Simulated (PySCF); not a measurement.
Gas-phase reaction: (CH3)2Si + 4 (CH3)3Si → 5 (CH3)2SiH2 + C4H2

Method: PySCF energies (xtb for GFN2) plus ideal-gas RRHO corrections (1 bar). † marks an energy on the PBE0/def2-TZVP geometry and frequencies; other levels use their own. Open shells (unrestricted): (CH3)3Si (multiplicity 2); the rest are closed-shell singlets. GFN2 has no spin-polarisation term. B3LYP is the form with VWN-RPA correlation. No R ln 2 is added for the mirror-image form of (CH3)2Si. (CH3)2Si, (CH3)3Si: computed as isolated molecules; such fragments, hydroxides, amides, oligomers or adducts are transient or little studied in the gas. The harmonic model lacks anharmonicity and excited electronic states, which grow with temperature; levels with a mode under 35 cm⁻¹ are left out. Internal rotation in (CH3)2Si, (CH3)3Si, (CH3)2SiH2 is treated as a harmonic vibration of one conformer, which makes the entropy rough.

| level | ΔE electronic, kJ | ΔH°(298 K), kJ | ΔS°(298 K), J/K | ΔG°(2000 K), kJ |
|---|---|---|---|---|
| B3LYP/def2-TZVP† | -186 | -245 | 86 | -423 |
| GFN2-xTB | -460 | -538 | 82 | -747 |
| PBE0/def2-TZVP | -90 | -149 | 86 | -327 |
| r2SCAN/def2-TZVP† | -102 | -161 | 86 | -339 |
| ωB97M-V/def2-TZVP† | -171 | -230 | 86 | -408 |
ΔH° is lowest at GFN2-xTB and highest at PBE0/def2-TZVP. No reference value is set beside these.
